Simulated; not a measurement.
**What a tighter setting buys: kpoints.mp_grid.grid, CaHCl (P1, 6 atoms in the cell)**

```xyz
6
Lattice="3.8167 0.0000 0.0000 0.0000 3.8167 0.0000 0.0000 0.0000 6.9028" Properties=species:S:1:pos:R:3 pbc="T T T"
Ca    -0.0059     1.9030     5.5498
Ca     1.9289    -0.0021     1.3432
H      1.9339     1.9043     0.0429
H     -0.0585     0.0267    -0.0315
Cl     1.8940    -0.0161     4.5219
Cl     0.0325     1.9091     2.3793
```

Method: HSE06 (plane waves, PAW).

Base settings: basis.ecutwfc = 30.9 Ry; kpoints.mp_grid.grid = 5 5 3; hamiltonian.xc = hse06; hamiltonian.pseudopotentials = {kind: paw}, with the files named one by one; scf.occupations.method = fixed.

Misses are taken against the tightest run, 6 6 4, which need not be fully converged itself. The energy is the free energy per atom.

Core times come from one kind of shared machine and are given to one figure; runs under 30 s give none.

The starting cell comes from a database of computed structures (which also holds hypothetical and non-ambient phases and stackings), without a prior relaxation at this level. Its atoms were displaced at random from the sites of space group no. 129. The program's pressure includes its estimate of the finite-basis (Pulay) stress.

```
kpoints.mp_grid.grid  energy less reference (meV/atom)  pressure less reference (GPa)  largest difference in the force on any atom (eV/Å)  core time / reference (rough)
--------------------  --------------------------------  -----------------------------  --------------------------------------------------  -----------------------------
2 2 2                                            24.46                           0.44                                               0.078                              –
3 3 2                                             1.52                           0.04                                               0.011                            0.1
4 4 3                                             0.15                           0.00                                               0.001                            0.2
5 5 3                                             0.01                           0.00                                               0.000                            0.3
6 6 4                                             0.00                           0.00                                               0.000                              1
```

Coarsest setting among those run that, with all tighter ones, holds the energy within 5 meV/atom of the reference: 3 3 2, off by 1.5 meV/atom; it needs about 0.1 of the reference's time.

Coarsest setting among those run that, with all tighter ones, holds the energy within 1 meV/atom of the reference: 4 4 3, off by 0.15 meV/atom; it needs about 0.2 of the reference's time.

Keys are those of the program.
